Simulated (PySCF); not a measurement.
Gas-phase reaction: 3 (CH₃)₂SiH₂ + 4 SiH₃ ⇌ Si + 6 CH₃SiH₃

Energies from PySCF, thermal terms from the rigid-rotor harmonic-oscillator model, ideal gas at 1 bar. † marks an energy on the PBE0/def2-TZVP geometry and frequencies. CCSD(T) freezes the core. Open shells (unrestricted): SiH₃ (multiplicity 2), Si (multiplicity 3, electronic degeneracy 9); the rest are closed-shell singlets. Spin-orbit splitting is ignored; it lowers the true energy and changes the entropy of Si. B3LYP is the form with VWN-RPA correlation. CCSD(T) isn't extrapolated to the basis-set limit; its ΔH°(298 K) is -234.9 kJ in def2-SVP and -233.7 kJ in def2-TZVPP. The harmonic model lacks anharmonicity and excited electronic states, which grow with temperature; levels with a mode under 35 cm⁻¹ are left out. Internal rotation in (CH₃)₂SiH₂, CH₃SiH₃ is treated as a harmonic vibration of one conformer, which makes the entropy rough.

ΔH° and ΔS° at 298 K: B3LYP/def2-TZVP† -218 kJ, -59 J/K; CCSD(T)/def2-TZVPP† -234 kJ, -59 J/K; HF/def2-TZVP† -182 kJ, -59 J/K.

Task: With the heat capacities included, give log10 K (1 bar) at 500, 800, 1000, 1400, 2500 K from B3LYP/def2-TZVP†, CCSD(T)/def2-TZVPP†, HF/def2-TZVP†.

Result: 
| T (K) | B3LYP/def2-TZVP† | CCSD(T)/def2-TZVPP† | HF/def2-TZVP† |
|---|---|---|---|
| 500 | 19.6 | 21.3 | 15.9 |
| 800 | 11.0 | 12.0 | 8.7 |
| 1000 | 8.1 | 8.9 | 6.3 |
| 1400 | 4.9 | 5.5 | 3.5 |
| 2500 | 1.4 | 1.7 | 0.6 |
